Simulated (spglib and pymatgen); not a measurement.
Total pair distribution g(r) of the ideal crystal, all pairs weighted alike, broadened by a Gaussian of σ = 0.08 Å:

(r (Å), g(r)): (2.0, 0.00); (2.1, 0.02); (2.2, 0.58); (2.3, 3.77); (2.4, 5.43); (2.5, 1.76); (2.6, 0.13); (2.7, 0.00); (2.8, 0.00); (2.9, 0.00); (3.0, 0.00); (3.1, 0.00); (3.2, 0.00); (3.3, 0.00); (3.4, 0.00); (3.5, 0.00); (3.6, 0.02); (3.7, 0.59); (3.8, 4.01); (3.9, 6.29); (4.0, 2.71); (4.1, 0.50); (4.2, 0.06); (4.3, 0.03); (4.4, 0.66); (4.5, 2.98); (4.6, 2.89); (4.7, 0.60); (4.8, 0.03); (4.9, 0.00); (5.0, 0.00); (5.1, 0.00); (5.2, 0.00); (5.3, 0.13); (5.4, 1.13); (5.5, 2.64); (5.6, 1.97); (5.7, 0.56); (5.8, 0.24); (5.9, 1.23); (6.0, 1.90)

Task: To which candidate does the pair distribution belong?
A. Zn3CdS4, P-43m (No. 215), a = b = c = 5.5110 Å, α = β = γ = 90.00°
B. MnZn3S4, P3m1 (No. 156), a = b = 3.8806 Å, c = 12.7325 Å, α = β = 90.00°, γ = 120.00°
C. MgZn3S4, P-43m (No. 215), a = b = c = 5.4548 Å, α = β = γ = 90.00°

Result: B, MnZn3S4, P3m1 (No. 156), a = b = 3.8806 Å, c = 12.7325 Å, α = β = 90.00°, γ = 120.00°

Other candidates: Zn3CdS4, DFT-relaxed, Materials Project mp-981379; MgZn3S4, DFT-relaxed, Materials Project mp-1120718.

The structure is the DFT-relaxed one (GGA, GGA+U or r2SCAN) of Materials Project entry mp-1221534. By spglib and pymatgen, symprec 0.01 Å.
